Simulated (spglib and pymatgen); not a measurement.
Simulated powder pattern, Co Kα, λ = 1.79026 Å (kinematic, ideal powder, no thermal factors, no anomalous dispersion; the 14 strongest lines at most, above 1 %, up to 2θ = 90°):

```csv
2θ (°),I/Imax (%)
32.31,100
37.48,51
54.04,39
64.38,43
67.62,13
79.95,6.4
88.87,20
```

Which structure gives this pattern?
A) LaBr2, P6₃/mmc (No. 194), a = b = 4.1369 Å, c = 15.2666 Å, α = β = 90.00°, γ = 120.00°
B) LaCl3, P6₃/m (No. 176), a = b = 7.5440 Å, c = 4.3717 Å, α = β = 90.00°, γ = 120.00°
C) LaI3, Cmcm (No. 63), a = 4.4552 Å, b = 14.6294 Å, c = 10.1612 Å, α = β = γ = 90.00°
D) LaH3, Fm-3m (No. 225), a = b = c = 5.5730 Å, α = β = γ = 90.00°

D, LaH3, Fm-3m (No. 225), a = b = c = 5.5730 Å, α = β = γ = 90.00°

Other candidates: LaI3, DFT-relaxed, Materials Project mp-27979; LaBr2, DFT-relaxed, Materials Project mp-28572; LaCl3, DFT-relaxed, Materials Project mp-22896.

The structure is the DFT-relaxed one (GGA, GGA+U or r2SCAN) of Materials Project entry mp-1018144. Analysis: spglib and pymatgen, 0.01 Å.
